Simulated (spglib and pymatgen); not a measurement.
Total pair distribution g(r) of the ideal crystal, all pairs weighted alike, broadened by a Gaussian of σ = 0.08 Å:

| r (Å) | g(r) |
|---|---|
| 1.8 | 0.00 |
| 1.9 | 0.02 |
| 2.0 | 0.43 |
| 2.1 | 1.64 |
| 2.2 | 1.54 |
| 2.3 | 1.62 |
| 2.4 | 1.98 |
| 2.5 | 0.79 |
| 2.6 | 1.19 |
| 2.7 | 3.39 |
| 2.8 | 2.76 |
| 2.9 | 1.15 |
| 3.0 | 0.29 |
| 3.1 | 0.50 |
| 3.2 | 0.85 |
| 3.3 | 0.72 |
| 3.4 | 0.71 |
| 3.5 | 0.22 |
| 3.6 | 0.02 |
| 3.7 | 0.05 |
| 3.8 | 0.52 |
| 3.9 | 1.33 |
| 4.0 | 1.19 |
| 4.1 | 1.00 |
| 4.2 | 1.01 |
| 4.3 | 1.68 |
| 4.4 | 1.57 |
| 4.5 | 1.29 |
| 4.6 | 1.08 |
| 4.7 | 1.28 |
| 4.8 | 1.35 |
| 4.9 | 1.17 |
| 5.0 | 1.25 |
| 5.1 | 0.99 |
| 5.2 | 0.60 |
| 5.3 | 0.22 |
| 5.4 | 0.53 |
| 5.5 | 1.12 |
| 5.6 | 1.45 |
| 5.7 | 1.73 |
| 5.8 | 0.97 |
| 5.9 | 0.69 |
| 6.0 | 0.83 |

To which candidate does the pair distribution belong?
A. Fe3W3C, Fd-3m, origin choice 1 (No. 227), a = b = c = 11.0757 Å, α = β = γ = 90.00°
B. Ho2Fe17C3, R-3m, hexagonal axes (No. 166), a = b = 8.6346 Å, c = 12.4654 Å, α = β = 90.00°, γ = 120.00°
C. Fe(BW)2, P4/mbm (No. 127), a = b = 5.6906 Å, c = 3.2339 Å, α = β = γ = 90.00°
D. Dy2Fe17C3, R-3m, hexagonal axes (No. 166), a = b = 8.6203 Å, c = 12.5435 Å, α = β = 90.00°, γ = 120.00°

A, Fe3W3C, Fd-3m, origin choice 1 (No. 227), a = b = c = 11.0757 Å, α = β = γ = 90.00°

Other candidates: Ho2Fe17C3, DFT-relaxed, Materials Project mp-1190608; Fe(BW)2, DFT-relaxed, Materials Project mp-613327; Dy2Fe17C3, DFT-relaxed, Materials Project mp-1190738.

Coordinates from mp-20696 of the Materials Project (computed, not measured). Worked out with spglib and pymatgen to 0.01 Å.
